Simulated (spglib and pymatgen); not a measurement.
Simulated powder pattern, Cu Kα, λ = 1.54184 Å (kinematic, ideal powder, no thermal factors, no anomalous dispersion; the 14 strongest lines at most, above 1 %, up to 2θ = 90°):

| 2θ (°) | I/Imax (%) |
|---|---|
| 16.94 | 39 |
| 22.22 | 67 |
| 27.56 | 100 |
| 28.07 | 35 |
| 29.07 | 60 |
| 44.52 | 24 |
| 45.34 | 48 |
| 45.53 | 17 |
| 48.73 | 35 |
| 49.67 | 39 |
| 51.22 | 25 |
| 53.88 | 14 |
| 54.76 | 17 |
| 69.51 | 23 |

Q: Which structure gives this pattern?
A) K(Ti3Se4)2, P-1 (No. 2), a = 3.6684 Å, b = 9.8533 Å, c = 9.8699 Å, α = 119.59°, β = 90.00°, γ = 90.03°
B) K2TiCl6, Fm-3m (No. 225), a = b = c = 9.8090 Å, α = β = γ = 90.00°
C) KTi2F7, Cmmm (No. 65), a = 6.4735 Å, b = 10.4699 Å, c = 4.0006 Å, α = β = γ = 90.00°
D) K2TiF6, P-3m1 (No. 164), a = b = 5.6851 Å, c = 4.5902 Å, α = β = 90.00°, γ = 120.00°

A: C, KTi2F7, Cmmm (No. 65), a = 6.4735 Å, b = 10.4699 Å, c = 4.0006 Å, α = β = γ = 90.00°

Other candidates: K(Ti3Se4)2, DFT-relaxed, Materials Project mp-1223931; K2TiCl6, DFT-relaxed, Materials Project mp-27839; K2TiF6, DFT-relaxed, Materials Project mp-3970.

Structure: Materials Project mp-976271, relaxed with DFT. (spglib and pymatgen; tolerance 0.01 Å.)
